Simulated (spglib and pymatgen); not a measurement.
Film: HfCo2, Fd-3m, origin choice 1 (No. 227), a = b = c = 6.8814 Å, α = β = γ = 90.00°.

Substrate: CaF2, Fm-3m (No. 225), a = b = c = 5.5160 Å, α = β = γ = 90.00°; face (110).

Task: Find a small coincidence cell for low-index faces of HfCo2 on CaF2 (110), and its misfit.

Result: One answer among several that fit: lattice matching after Zur and McGill, cells up to 250 Å², about 3 % in length and 1 % in angle, strain as put on the film; geometry alone, chemistry at the interface ignored.

```json
[
 {"film face": "(001)", "film meshes": "none", "substrate meshes": "–", "area (Å²)": "–", "side 1 (Å)": "–", "side 2 (Å)": "–", "angle (°)": "–", "strain 1 (%)": "–", "strain 2 (%)": "–"},
 {"film face": "(110)", "film meshes": "2", "substrate meshes": "3", "area (Å²)": "64.5", "side 1 (Å)": "6.76", "side 2 (Å)": "9.55", "angle (°)": "90.0", "strain 1 (%)": "-1.8", "strain 2 (%)": "-1.8"},
 {"film face": "(111)", "film meshes": "none", "substrate meshes": "–", "area (Å²)": "–", "side 1 (Å)": "–", "side 2 (Å)": "–", "angle (°)": "–", "strain 1 (%)": "–", "strain 2 (%)": "–"},
 {"film face": "(211)", "film meshes": "none", "substrate meshes": "–", "area (Å²)": "–", "side 1 (Å)": "–", "side 2 (Å)": "–", "angle (°)": "–", "strain 1 (%)": "–", "strain 2 (%)": "–"}
]
```

CaF2: The structure is the DFT-relaxed one (GGA, GGA+U or r2SCAN) of Materials Project entry mp-2741.

Structure: Materials Project mp-2337, relaxed with DFT. (spglib and pymatgen; tolerance 0.01 Å.)
